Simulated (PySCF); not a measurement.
Gas-phase reaction: 2 B2O3 + 3 BF2OH ⇌ B(OH)3 + 2 O3 + 6 BF

Method: PySCF energies plus ideal-gas RRHO corrections (1 bar). † marks an energy on the PBE0/def2-TZVP geometry and frequencies. MP2 freezes the core. All species are closed-shell singlets. BF2OH: computed as isolated molecules; such fragments, hydroxides, amides, oligomers or adducts are transient or little studied in the gas. MP2 isn't extrapolated to the basis-set limit. Strong static correlation: O3.

PBE0/def2-QZVP† gives ΔH°(298 K) = 3682 kJ.

### Question
What do PBE/def2-TZVP†, ωB97M-V/def2-TZVP†, MP2/def2-TZVPP† give?

### Answer
PBE/def2-TZVP†: 3513 kJ; ωB97M-V/def2-TZVP†: 3634 kJ; MP2/def2-TZVPP†: 3696 kJ. For scale, ΔH°(298 K) is 3682 kJ at this level, 3634 kJ at ωB97M-V/def2-TZVP†, and runs from 3476 to 4273 kJ over the 20 levels computed.
